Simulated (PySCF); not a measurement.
Gas-phase reaction: 2 SiH4 = 2 SiH + 3 H2

Method: PySCF energies plus ideal-gas RRHO corrections (1 bar). 'Table' is the NASA 1993 thermochemical table (part measured, part estimated). † marks an energy on the PBE0/def2-TZVP geometry and frequencies. MP2 freezes the core. Open shells (unrestricted): SiH (multiplicity 2); the rest are closed-shell singlets. Spin-orbit splitting is ignored; it lowers the true energy and changes the entropy of SiH. MP2 isn't extrapolated to the basis-set limit. The table's entry may be an old estimate for SiH (not checked at source).

MP2/def2-TZVPP† gives ΔH°(298 K) = 702.4 kJ.

What does MP2/def2-SVP† give, and where does the table lie?

MP2/def2-SVP†: 692.6 kJ. Table: 684.7 kJ.
